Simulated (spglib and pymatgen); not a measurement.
Space group Pnma (No. 62); a = 5.7835 Å, b = 3.2164 Å, c = 6.7404 Å, α = β = γ = 90.00°

| atom | site | symmetry | x | y | z |
|---|---|---|---|---|---|
| Fe | 4c | .m. | 0.1428 | 0.2500 | 0.4429 |
| B | 4c | .m. | 0.2665 | 0.2500 | 0.1331 |
| W | 4c | .m. | 0.0299 | 0.2500 | 0.8240 |

Question: Compute the powder pattern for Cu Kα radiation (λ = 1.54184 Å).

Answer: Simulated powder pattern, Cu Kα, λ = 1.54184 Å (kinematic, ideal powder, no thermal factors, no anomalous dispersion; the 30 strongest lines at most, above 1 %, up to 2θ = 90°):

```csv
2θ (°),d (Å),I/Imax (%),hkl
20.23,4.389,21,(101)
26.45,3.370,12,(002)
30.70,2.912,9.8,(102)
30.80,2.903,73,(011)
30.92,2.892,43,(200)
33.73,2.658,5.3,(201)
41.13,2.195,23,(202)
41.85,2.159,100,(112)
42.02,2.150,26,(210)
43.20,2.094,60,(103)
44.21,2.049,79,(211)
49.15,1.854,16,(301)
49.49,1.842,8.0,(013)
52.11,1.755,6.7,(113)
54.86,1.673,8.2,(302)
57.29,1.608,21,(020)
62.57,1.485,9.0,(312)
63.59,1.463,9.0,(303)
64.47,1.445,20,(114)
66.09,1.414,6.5,(401)
66.53,1.405,11,(220)
70.74,1.332,8.1,(313)
71.92,1.313,7.1,(105)
72.92,1.297,8.6,(222)
73.12,1.294,12,(411)
74.37,1.276,25,(123)
76.64,1.243,9.1,(015)
78.79,1.215,7.5,(321)
81.57,1.180,20,(314)
84.90,1.142,6.1,(215)
```

The structure is the DFT-relaxed one (GGA, GGA+U or r2SCAN) of Materials Project entry mp-1103093. Worked out with spglib and pymatgen to 0.01 Å.
